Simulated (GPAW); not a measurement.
## 1,4-phenylene between two Al chains: transmission at several levels

Wanted: the zero-bias transmission of 1,4-phenylene between two Al chains on a ladder of levels, with run times.

Calculated with GPAW 26.7.0; GPAW LCAO, PAW setups; Landauer transmission from Green's functions with principal layers (ASE), zero bias.

### Step 1. The structure

The cell holds 22 atoms: 12 Al, 6 C and 4 H. Its edges and angles: a = 10.798 Å, b = 9.000 Å, c = 33.010 Å, α = 90.0°, β = 90.0°, γ = 90.0°. Regions: left lead, 6 atoms (6 Al); channel, 10 atoms (6 C and 4 H); right lead, 6 atoms (6 Al). Vacuum lies along a and b. The structure is stacked along c, and the current runs across the ab planes.

### Step 2. Double-zeta polarised basis

The script solves lead and junction separately, takes H and S in the orbital basis, and joins semi-infinite leads through their self-energies; the dzp basis is the working standard.

File run.py:

```python
import json
import numpy as np
from ase import Atoms
from ase.transport.calculators import TransportCalculator
from gpaw import GPAW, FermiDirac
from gpaw.lcao.tools import get_lcao_hamiltonian
from scipy.linalg import eigh

# The junction with lead layers at both ends, along the third cell vector
device = Atoms(
    ['Al', 'Al', 'Al', 'Al', 'Al', 'Al', 'C', 'H', 'H', 'C', 'C', 'C', 'C', 'H', 'H', 'C', 'Al', 'Al', 'Al', 'Al', 'Al', 'Al'],
    positions=[
        [5.39909, 4.50000, 1.20000],
        [5.39909, 4.50000, 3.60000],
        [5.39909, 4.50000, 6.00000],
        [5.39909, 4.50000, 8.40000],
        [5.39909, 4.50000, 10.80000],
        [5.39909, 4.50000, 13.20000],
        [5.39909, 4.50000, 15.11000],
        [7.54818, 4.50000, 15.26405],
        [3.25000, 4.50000, 15.26405],
        [6.60705, 4.50000, 15.80741],
        [4.19114, 4.50000, 15.80741],
        [6.60705, 4.50000, 17.20224],
        [4.19114, 4.50000, 17.20224],
        [7.54818, 4.50000, 17.74560],
        [3.25000, 4.50000, 17.74560],
        [5.39909, 4.50000, 17.89965],
        [5.39909, 4.50000, 19.80965],
        [5.39909, 4.50000, 22.20965],
        [5.39909, 4.50000, 24.60965],
        [5.39909, 4.50000, 27.00965],
        [5.39909, 4.50000, 29.40965],
        [5.39909, 4.50000, 31.80965]],
    cell=[[10.79818, 0.0, 0.0], [0.0, 9.0, 0.0], [0.0, 0.0, 33.00965]],
    pbc=True)

# One principal layer of the lead: the first 4 atoms of the device
lead = Atoms(
    ['Al', 'Al', 'Al', 'Al'],
    positions=[
        [5.39909, 4.50000, 1.20000],
        [5.39909, 4.50000, 3.60000],
        [5.39909, 4.50000, 6.00000],
        [5.39909, 4.50000, 8.40000]],
    cell=[[10.79818, 0.0, 0.0], [0.0, 9.0, 0.0], [0.0, 0.0, 9.6]],
    pbc=True)

settings = dict(mode='lcao', basis='dzp', xc='PBE', h=0.2,
                occupations=FermiDirac(0.1), maxiter=250,
                mixer=dict(beta=0.1, nmaxold=8, weight=100.0),
                convergence=dict(density=0.0001))
energies = np.arange(-3, 3 + 1e-9, 0.075)
eta = 0.0001
n1, n2 = 1, 1
# k and -k transmit alike, so half of the mesh across the current serves
mesh = [(i, j) for i in range(n1) for j in range(n2) if (i, j) <= (-i % n1, -j % n2)]
weights = np.array([1 if (i, j) == (-i % n1, -j % n2) else 2 for i, j in mesh]) / (n1 * n2)

# [... helper functions left out ...]
fermi_lead = ground_state(lead, (1, 1, 12), 'lead.txt')
fermi_device = ground_state(device, (1, 1, 3), 'device.txt')
# [... loop over the mesh left out, but for ...]
        # Shift the lead onto the potential of the device's first layer
        shift = ((H[:, 0, 0] - H0[:, 0, 0]) / S0[0, 0]).real.mean()
# [...]
kT = 8.617333e-5 * 200
bias = [0.1, 0.2, 0.5, 1.0, 1.5, 2.0]
# [... integrals and printing left out ...]
```

On the command line:

```bash
$ OMP_NUM_THREADS=1 OPENBLAS_NUM_THREADS=1 python run.py
```

The log of the run:

```text
basis functions: device 254, principal layer 52
Fermi level: lead -3.3024 eV, device -3.0274 eV; lead shifted by 0.0003 eV
largest coupling past the next layer 1.11e-15 eV, largest misfit of the first layer 0.047 eV
  E-E_F (eV)   T (one spin)  channels
    -3.000    3.2409e-01    1.0000
    -2.925    2.7545e-01    1.0000
    -2.850    2.3283e-01    1.0000
    -2.775    1.9585e-01    1.0000
    -2.700    1.6400e-01    1.0000
    -2.625    1.3672e-01    1.0000
    -2.550    1.1344e-01    1.0000
    -2.475    9.3657e-02    1.0000
    -2.400    7.6890e-02    1.0000
    -2.325    6.2727e-02    1.0000
    -2.250    5.0802e-02    1.0000
    -2.175    4.0801e-02    1.0000
    -2.100    3.2451e-02    1.0000
    -2.025    2.5515e-02    1.0000
    -1.950    1.9789e-02    1.0000
    -1.875    1.5095e-02    1.0000
[...]
2.475    9.0446e-01    3.0000
     2.550    8.7272e-01    3.0000
     2.625    8.4064e-01    3.0000
     2.700    8.0872e-01    3.0000
     2.775    7.7739e-01    3.0000
     2.850    7.4697e-01    3.0000
     2.925    7.1772e-01    3.0000
     3.000    6.8982e-01    3.0000
conductance at 200 K: 0.6076 G0 a cell; thermopower -0.2209 uV/K
current from the zero-bias T(E) at 0.1 V: 4.6876 uA
current from the zero-bias T(E) at 0.2 V: 9.2654 uA
current from the zero-bias T(E) at 0.5 V: 21.42 uA
current from the zero-bias T(E) at 1.0 V: 34.102 uA
current from the zero-bias T(E) at 1.5 V: 43.958 uA
current from the zero-bias T(E) at 2.0 V: 55.729 uA
```

Elapsed: 59 s, on 1 thread of Arm Neoverse V2, shared host; peak memory 1.2 GiB.

Numbers from this step:

```
conductance                                             : 0.6076 G₀
largest coupling past the next principal layer          : 1.11e-15 eV
largest misfit of the first principal layer             : 0.04677 eV
shift that aligns the lead                              : 3.30e-4 eV
basis functions of the junction                         : 254
basis functions of a principal layer                    : 52
transmission at the Fermi level (one spin)              : 0.6130
open channels of the lead at the Fermi level (one spin) : 2
```

One spin. Table of transmission, zone mean by energy, zero at the Fermi level:

energy (eV), transmission, zone mean and a bar:
```
    -3.00       0.32 #########
    -2.85       0.23 #######
    -2.70       0.16 #####
    -2.55       0.11 ###
    -2.33       0.06 ##
    -2.17       0.04 #
    -2.02       0.03 #
    -1.88       0.02 
    -1.73       0.01 
    -1.57       0.00 
    -1.35       0.00 
    -1.20       0.00 
    -1.05       0.00 
    -0.90       0.00 
    -0.75       0.00 
    -0.60       0.00 
    -0.38       0.21 ######
    -0.23       0.43 ############
    -0.07       0.60 #################
     0.00       0.61 #################
     0.07       0.60 #################
     0.23       0.54 ###############
     0.38       0.49 ##############
     0.60       0.50 ##############
     0.75       0.54 ###############
     0.90       0.61 #################
     1.05       0.73 #####################
     1.20       0.81 #######################
     1.35       0.89 #########################
     1.57       1.00 ############################
     1.73       1.04 ##############################
     1.88       1.06 ##############################
     2.02       1.05 ##############################
     2.17       1.01 #############################
     2.33       0.96 ###########################
     2.55       0.87 #########################
     2.70       0.81 #######################
     2.85       0.75 #####################
     3.00       0.69 ####################
```

Crossings of the lead's bands, unfolded to its shortest repeat. Table of open channels, zone mean by energy, zero at the Fermi level:

energy (eV), open channels, zone mean and a bar:
```
    -3.00       1.00 ##########
    -2.77       1.00 ##########
    -2.55       1.00 ##########
    -2.40       1.00 ##########
    -2.17       1.00 ##########
    -1.95       1.00 ##########
    -1.73       1.00 ##########
    -1.57       1.00 ##########
    -1.35       1.00 ##########
    -1.12       0.00 
    -0.90       0.00 
    -0.75       0.00 
    -0.53       0.00 
    -0.30       2.00 ####################
    -0.07       2.00 ####################
     0.00       2.00 ####################
     0.07       2.00 ####################
     0.30       2.00 ####################
     0.53       2.00 ####################
     0.75       2.00 ####################
     0.90       2.00 ####################
     1.12       3.00 ##############################
     1.35       3.00 ##############################
     1.57       3.00 ##############################
     1.73       3.00 ##############################
     1.95       3.00 ##############################
     2.17       3.00 ##############################
     2.40       3.00 ##############################
     2.55       3.00 ##############################
     2.77       3.00 ##############################
     3.00       3.00 ##############################
```

Not self-consistent under bias; the bias window is split evenly. Table of current through one cell, from the zero-bias transmission by bias:

```
bias (V)  current through one cell, from the zero-bias transmission (μA)
   0.100                                                            4.69
   0.200                                                            9.27
   0.500                                                            21.4
   1.000                                                            34.1
   1.500                                                            44.0
   2.000                                                            55.7
```

The transmission of the three most open eigenchannels by energy, zero at the Fermi level:

```
energy (eV)  channel 1  channel 2  channel 3
      -3.00      0.324          0          0
      -2.85      0.233          0          0
      -2.70      0.164          0          0
      -2.55      0.113          0          0
      -2.33     0.0627          0          0
      -2.17     0.0408          0          0
      -2.02     0.0255          0          0
      -1.88     0.0151          0          0
      -1.73    0.00821          0          0
      -1.57    0.00385          0          0
      -1.35     4.3e-4          0          0
      -1.20    5.9e-12          0          0
      -1.05          0          0          0
      -0.90          0          0          0
      -0.75          0          0          0
      -0.60          0          0          0
      -0.38      0.201     0.0116          0
      -0.23      0.405     0.0222          0
      -0.07      0.564     0.0314          0
       0.00      0.582     0.0310          0
       0.07      0.570     0.0282          0
       0.23      0.515     0.0217          0
       0.38      0.477     0.0175          0
       0.60      0.484     0.0150          0
       0.75      0.526     0.0146    8.8e-12
       0.90      0.590     0.0149     8.9e-9
       1.05      0.669     0.0479     0.0155
       1.20      0.754     0.0413     0.0162
       1.35      0.837     0.0382     0.0170
       1.57      0.940     0.0370     0.0184
       1.73      0.983     0.0372     0.0193
       1.88      0.999     0.0379     0.0202
       2.02      0.987     0.0390     0.0212
       2.17      0.952     0.0403     0.0222
       2.33      0.899     0.0419     0.0231
       2.55      0.803     0.0447     0.0245
       2.70      0.736     0.0470     0.0254
       2.85      0.671     0.0496     0.0263
       3.00      0.610     0.0527     0.0272
```

Couplings past the next layer reach 1.1e-15 eV, small enough to drop; the matrix elements of the cell's first layer differ from the bulk lead's by up to 0.047 eV. That layer keeps its own values in the calculation, and only beyond it is the lead taken as perfect. The Fermi levels of lead and junction count from different zeros of potential, one for each periodic cell; with both set to zero, the small remaining shift is what aligns them. By hand: G = 0.6076 × 77.48 μS = 47.1 μS, a resistance of 21.2 kΩ; at 0.1 V a linear junction would pass 4.71 μA, and the integral over the bias window gives 4.69 μA.

### Step 3. GPAW, szp: basis = "szp(dzp)"

The second zeta is dropped, the polarisation orbitals stay.

run.py, as its differences from that of step 2:

```diff
@@ -48,3 +48,3 @@
 
-settings = dict(mode='lcao', basis='dzp', xc='PBE', h=0.2,
+settings = dict(mode='lcao', basis='szp(dzp)', xc='PBE', h=0.2,
                 occupations=FermiDirac(0.1), maxiter=250,
```

The log of the run:

```text
basis functions: device 178, principal layer 36
Fermi level: lead -3.7774 eV, device -3.5664 eV; lead shifted by -0.0027 eV
largest coupling past the next layer 1.13e-15 eV, largest misfit of the first layer 0.048 eV
  E-E_F (eV)   T (one spin)  channels
    -3.000    4.9552e-02    1.0000
    -2.925    4.1267e-02    1.0000
    -2.850    3.4287e-02    1.0000
    -2.775    2.8403e-02    1.0000
    -2.700    2.3441e-02    1.0000
    -2.625    1.9259e-02    1.0000
    -2.550    1.5739e-02    1.0000
    -2.475    1.2781e-02    1.0000
    -2.400    1.0303e-02    1.0000
    -2.325    8.2351e-03    1.0000
    -2.250    6.5163e-03    1.0000
    -2.175    5.0957e-03    1.0000
    -2.100    3.9292e-03    1.0000
    -2.025    2.9791e-03    1.0000
    -1.950    2.2125e-03    1.0000
    -1.875    1.6013e-03    1.0000
[...]
2.475    6.8012e-01    3.0000
     2.550    6.5699e-01    3.0000
     2.625    6.3534e-01    3.0000
     2.700    6.1518e-01    3.0000
     2.775    5.9649e-01    3.0000
     2.850    5.7924e-01    3.0000
     2.925    5.6340e-01    3.0000
     3.000    5.4895e-01    3.0000
conductance at 200 K: 0.64586 G0 a cell; thermopower -1.65 uV/K
current from the zero-bias T(E) at 0.1 V: 4.9823 uA
current from the zero-bias T(E) at 0.2 V: 9.8468 uA
current from the zero-bias T(E) at 0.5 V: 22.793 uA
current from the zero-bias T(E) at 1.0 V: 35.868 uA
current from the zero-bias T(E) at 1.5 V: 48.671 uA
current from the zero-bias T(E) at 2.0 V: 64.884 uA
```

Wall time 47 s (1 thread); peak memory 1.2 GiB.

This step gave:

- conductance: 0.6459 G₀
- thermopower: -1.650 μV/K
- largest coupling past the next principal layer: 1.13e-15 eV
- largest misfit of the first principal layer: 0.04759 eV
- shift that aligns the lead: -0.002688 eV
- basis functions of the junction: 178
- basis functions of a principal layer: 36
- transmission at the Fermi level (one spin): 0.6518

One spin. The transmission, zone mean by energy, zero at the Fermi level:

```
energy (eV)  transmission, zone mean
    -3.0000                   0.0496
    -2.7750                   0.0284
    -2.4750                   0.0128
    -2.2500                  0.00652
    -2.0250                  0.00298
    -1.7250                   7.5e-4
    -1.5000                   1.2e-4
    -1.2750                        0
    -0.9750                        0
    -0.7500                        0
    -0.5250                        0
    -0.2250                    0.424
     0.0000                    0.652
     0.2250                    0.608
     0.5250                    0.615
     0.7500                    0.726
     0.9750                    0.905
     1.2750                     1.03
     1.4250                     1.04
     1.5000                     1.03
     1.7250                    0.970
     2.0250                    0.848
     2.2500                    0.758
     2.4750                    0.680
     2.7750                    0.596
     3.0000                    0.549
```

Crossings of the lead's bands, unfolded to its shortest repeat. Table of open channels, zone mean by energy, zero at the Fermi level:

```
energy (eV)  open channels, zone mean
      -3.00                         1
      -2.85                         1
      -2.70                         1
      -2.55                         1
      -2.33                         1
      -2.17                         1
      -2.02                         1
      -1.88                         1
      -1.73                         1
      -1.57                         1
      -1.35                         0
      -1.20                         0
      -1.05                         0
      -0.90                         0
      -0.75                         0
      -0.60                         0
      -0.38                         0
      -0.23                         2
      -0.07                         2
       0.00                         2
       0.07                         2
       0.23                         2
       0.38                         2
       0.60                         2
       0.75                         2
       0.90                         3
       1.05                         3
       1.20                         3
       1.35                         3
       1.57                         3
       1.73                         3
       1.88                         3
       2.02                         3
       2.17                         3
       2.33                         3
       2.55                         3
       2.70                         3
       2.85                         3
       3.00                         3
```

Not self-consistent under bias; the bias window is split evenly. Current through one cell, from the zero-bias transmission against bias:

```
bias (V)  current through one cell, from the zero-bias transmission (μA)
   0.100                                                            4.98
   0.200                                                            9.85
   0.500                                                            22.8
   1.000                                                            35.9
   1.500                                                            48.7
   2.000                                                            64.9
```

The transmission of the three most open eigenchannels by energy, zero at the Fermi level:

```
energy (eV)  channel 1  channel 2  channel 3
      -3.00     0.0496          0          0
      -2.77     0.0284          0          0
      -2.55     0.0157          0          0
      -2.40     0.0103          0          0
      -2.17    0.00510          0          0
      -1.95    0.00221          0          0
      -1.73     7.5e-4          0          0
      -1.57     2.7e-4          0          0
      -1.35    5.0e-12          0          0
      -1.12          0          0          0
      -0.90          0          0          0
      -0.75          0          0          0
      -0.53          0          0          0
      -0.30      0.291     0.0154          0
      -0.07      0.590     0.0288          0
       0.00      0.623     0.0287          0
       0.07      0.623     0.0262          0
       0.30      0.575     0.0179          0
       0.53      0.600     0.0146    3.6e-12
       0.75      0.712     0.0141     3.7e-7
       0.90      0.810     0.0358     0.0146
       1.12      0.939     0.0282     0.0157
       1.35      0.997     0.0255     0.0172
       1.57      0.974     0.0246     0.0189
       1.73      0.926     0.0245     0.0200
       1.95      0.833     0.0248     0.0218
       2.17      0.738     0.0255     0.0236
       2.40      0.653     0.0264     0.0254
       2.55      0.603     0.0271     0.0265
       2.77      0.540     0.0283     0.0281
       3.00      0.489     0.0298     0.0298
```

The conductance, 0.646 G₀, lies 6.3 % above that of the dzp run.

(Continued in part 2 of 3.)

[Logs are printed without paths, hosts, clocks, repeated set-up lines and the standing remarks that a program may print on its own settings, such as how far it seeks lower states.]

[Hosts, paths, dates, database ids (printed as entryN), source tags and the programs' standing remarks are cut or masked in the printed files.]
